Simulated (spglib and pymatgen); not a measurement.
**Ti$_{4}$Cd(CuO$_{4}$)$_{3}$: one structure**

The cell below is in an arbitrary setting: basis, origin, orientation and order of atoms are not standard.

```
Ti4Cd(CuO4)3
1.0
    3.72892    -3.72892    -3.72892
    3.72892    -3.72892     3.72892
   -3.72892    -3.72892    -3.72892
Cd Cu O Ti
1 3 12 4
Direct
  0.48697   0.12544   0.37145
  0.98697   0.12544   0.87145
  0.48697   0.62544   0.87145
  0.98697   0.62544   0.37145
  0.30903   0.99868   0.06675
  0.79167   0.30338   0.24469
  0.66491   0.64280   0.06675
  0.61373   0.82074   0.54939
  0.18227   0.30338   0.85409
  0.66491   0.25220   0.67615
  0.36021   0.43014   0.19351
  0.96961   0.82074   0.19351
  0.30903   0.60808   0.67615
  0.18227   0.94750   0.49821
  0.00433   0.43014   0.54939
  0.79167   0.94750   0.88881
  0.98697   0.62544   0.87145
  0.98697   0.12544   0.37145
  0.48697   0.62544   0.37145
  0.48697   0.12544   0.87145
```

Reduce this cell to its standard setting and name the space group.

Cubic, point group m-3, Pearson symbol cI40; the primitive cell holds 20 atoms. Sites, in one of the equivalent choices of origin:

Space group Im-3 (No. 204); a = 7.4578 Å, b = 7.4578 Å, c = 7.4578 Å, α = 90.00°, β = 90.00°, γ = 90.00°

```tsv
atom	site	symmetry	x	y	z
Ti	8c	.-3.	0.2500	0.2500	0.2500
Cd	2a	m-3.	0.0000	0.0000	0.0000
Cu	6b	mmm..	0.0000	0.0000	0.5000
O	24g	m..	0.0000	0.3047	0.1779
```

Coordinates from mp-504862 of the Materials Project (computed, not measured). By spglib and pymatgen, symprec 0.01 Å.
